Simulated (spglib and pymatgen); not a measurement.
# TmAu in Pm-3m

Space group Pm-3m (No. 221); a = b = c = 3.5237 Å, α = β = γ = 90.00°

| atom | site | symmetry | x | y | z |
|---|---|---|---|---|---|
| Tm | 1b | m-3m | 0.5000 | 0.5000 | 0.5000 |
| Au | 1a | m-3m | 0.0000 | 0.0000 | 0.0000 |

The cell is strained by +3 % along [001]; perpendicular directions and fractional coordinates are kept.

Which space group has the crystal after this change?

Tetragonal, point group 4/mmm (order 16, from 48), Pearson symbol tP2. Sites in one of the equivalent settings:

Space group P4/mmm (No. 123); a = b = 3.524 Å, c = 3.629 Å, α = β = γ = 90.00°

```csv
atom,site,symmetry,x,y,z
Tm,1d,4/mmm,0.5000,0.5000,0.5000
Au,1a,4/mmm,0.0000,0.0000,0.0000
```

Structure: Materials Project mp-447, relaxed with DFT. By spglib and pymatgen, symprec 0.01 Å.
